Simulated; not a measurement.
Process, species as SMILES: CO[SiH2]OC → [CH2]O[SiH2]OC + H atom (the C-H bond at the site shown breaks; other sites are not compared here)
Geometries: B3LYP-D3(BJ)/def2-TZVP minima from the program, one conformer each, not searched for the lowest.
Geometry of the first species:
SMILES: CO[SiH2]OC
```xyz
13

Si    -0.0419     0.7340     0.5386
O     -1.1044    -0.5123     0.6294
C     -2.0192    -0.8560    -0.4009
O      1.1035     0.5285    -0.6175
C      2.0958    -0.4868    -0.5843
H      0.5768     0.7883     1.8792
H     -0.7347     1.9805     0.1524
H     -1.5022    -1.3183    -1.2460
H     -2.7365    -1.5685     0.0058
H     -2.5633     0.0227    -0.7618
H      1.6610    -1.4669    -0.7976
H      2.8407    -0.2584    -1.3462
H      2.5921    -0.5288     0.3904
```

Wanted: bond dissociation energy (electronic energy difference), in kcal/mol. Correlated levels leave the core frozen unless marked. Open shells are spin-unrestricted. No spin-orbit coupling. No relativistic terms. CBS(X,Y): correlation extrapolated as X^-3; Hartree-Fock from the larger set. [CCSD(T)-MP2]/basis is that difference in the basis named.

```
level                                                                 program  bond dissociation energy (kcal/mol)
-------------------------------------------------------------  --------------  -----------------------------------
PBE/def2-TZVPD                                                        unnamed                                  [?]
B3LYP-D3(BJ)/def2-TZVPD                                       unnamed + dftd3                                101.9
BHLYP-D3(BJ)/def2-TZVPD                                       unnamed + dftd3                                  [?]
SCS-MP2/STO-3G                                                        unnamed                                113.8
SCS-MP2/6-31G*                                                        unnamed                                 98.3
RI-MP2/CBS(cc-pV(T+d)Z,cc-pV(Q+d)Z)+[CCSD(T)-MP2]/cc-pV(T+d)Z         unnamed                                  [?]
```

Problem. Complete the blanks.

Solution. 
- PBE/def2-TZVPD, bond dissociation energy (kcal/mol): 99.3
- BHLYP-D3(BJ)/def2-TZVPD, bond dissociation energy (kcal/mol): 101.3
- RI-MP2/CBS(cc-pV(T+d)Z,cc-pV(Q+d)Z)+[CCSD(T)-MP2]/cc-pV(T+d)Z, bond dissociation energy (kcal/mol): 105.3
